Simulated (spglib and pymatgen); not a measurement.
## NaTi2BiO6 structure problem

Space group R3, hexagonal axes (No. 146); a = b = 5.5138 Å, c = 13.8401 Å, α = β = 90.00°, γ = 120.00°

```csv
atom,site,symmetry,x,y,z
Na,3a,3.,0.0000,0.0000,0.7277
Ti,3a,3.,0.0000,0.0000,0.9824
Ti,3a,3.,0.0000,0.0000,0.4873
Bi,3a,3.,0.0000,0.0000,0.2130
O,9b,1,0.0004,0.5639,0.2512
O,9b,1,0.1031,0.3237,0.0901
```

Question: Which lines does a powder of this crystal give with Cu Kα1 radiation (λ = 1.54056 Å)?

Answer: Simulated powder pattern, Cu Kα1, λ = 1.54056 Å (kinematic, ideal powder, no thermal factors, no anomalous dispersion; the 30 strongest lines at most, above 1 %, up to 2θ = 90°):

| 2θ (°) | d (Å) | I/Imax (%) | hkl |
|---|---|---|---|
| 19.22 | 4.613 | 39 | (0003) |
| 19.65 | 4.514 | 100 | (1 0 -1 1) |
| 22.60 | 3.930 | 30 | (0 1 -1 2) |
| 31.91 | 2.802 | 83 | (1 0 -1 4) |
| 32.45 | 2.757 | 76 | (1 1 -2 0) |
| 37.53 | 2.395 | 19 | (0 1 -1 5) |
| 37.99 | 2.367 | 44 | (1 1 -2 3)+(2 -1 -1 3) |
| 38.22 | 2.353 | 19 | (0 2 -2 1) |
| 39.91 | 2.257 | 23 | (2 0 -2 2) |
| 46.16 | 1.965 | 46 | (0 2 -2 4) |
| 49.88 | 1.827 | 10 | (1 0 -1 7) |
| 50.44 | 1.808 | 9.6 | (2 0 -2 5) |
| 50.99 | 1.790 | 18 | (3 -1 -2 1)+(2 1 -3 1) |
| 51.62 | 1.769 | 18 | (1 1 -2 6)+(2 -1 -1 6) |
| 52.34 | 1.746 | 8.3 | (1 2 -3 2)+(3 -2 -1 2) |
| 56.53 | 1.627 | 16 | (0 1 -1 8) |
| 57.55 | 1.600 | 33 | (3 -1 -2 4)+(2 1 -3 4) |
| 57.89 | 1.592 | 19 | (3 0 -3 0) |
| 60.77 | 1.523 | 6.4 | (0 2 -2 7) |
| 61.26 | 1.512 | 11 | (3 -2 -1 5)+(1 2 -3 5) |
| 61.58 | 1.505 | 11 | (3 0 -3 3)+(0 3 -3 3) |
| 66.71 | 1.401 | 8.9 | (2 0 -2 8) |
| 67.95 | 1.378 | 14 | (2 2 -4 0) |
| 70.00 | 1.343 | 7.7 | (1 1 -2 9)+(2 -1 -1 9) |
| 70.60 | 1.333 | 7.7 | (3 -1 -2 7)+(2 1 -3 7) |
| 71.35 | 1.321 | 7.2 | (4 -2 -2 3)+(2 2 -4 3) |
| 71.50 | 1.318 | 7.3 | (1 3 -4 1)+(4 -3 -1 1) |
| 76.16 | 1.249 | 12 | (3 -2 -1 8)+(1 2 -3 8) |
| 77.04 | 1.237 | 13 | (4 -3 -1 4)+(1 3 -4 4) |
| 86.09 | 1.128 | 6.0 | (4 0 -4 4) |

Structure: Materials Project mp-39681, relaxed with DFT. Analysis: spglib and pymatgen, 0.01 Å.
